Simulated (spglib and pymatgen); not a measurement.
**Ho3GaO6 in Cmc2₁**

```cif
data_Ga4Ho12O24
_chemical_formula_sum 'Ho12 Ga4 O24'
_space_group_name_H-M_alt 'Cmc21'
_space_group_IT_number 36
_space_group_name_Hall 'C 2c -2'
_cell_length_a 8.77982
_cell_length_b 11.00897
_cell_length_c 5.37699
_cell_angle_alpha 90.000
_cell_angle_beta 90.000
_cell_angle_gamma 90.000
loop_
_atom_site_label
_atom_site_type_symbol
_atom_site_symmetry_multiplicity
_atom_site_Wyckoff_symbol
_atom_site_fract_x
_atom_site_fract_y
_atom_site_fract_z
_atom_site_occupancy
Ho1 Ho 4 a 0.00000 0.39816 0.07165 1
Ho2 Ho 8 b 0.19337 0.10524 0.02378 1
Ga1 Ga 4 a 0.00000 0.19318 0.49377 1
O1 O 4 a 0.00000 0.21594 0.83246 1
O2 O 4 a 0.00000 0.03836 0.34871 1
O3 O 8 b 0.33961 0.01705 0.29725 1
O4 O 8 b 0.15886 0.26437 0.31380 1
```

Question: Decompose the zone-centre vibrations into irreducible representations and say which are IR or Raman active.

Answer: Point group mm2, 20 atoms in the primitive cell, 60 modes. Γ = 17A1 + 13A2 + 13B1 + 17B2. Acoustic: A1 + B1 + B2. IR active: 16A1 + 12B1 + 16B2. Raman active: 16A1 + 13A2 + 12B1 + 16B2. Silent: none. (Labels as in phonopy's character tables, standard setting.)

The structure is the DFT-relaxed one (GGA, GGA+U or r2SCAN) of Materials Project entry mp-31114. Worked out with spglib and pymatgen to 0.01 Å.
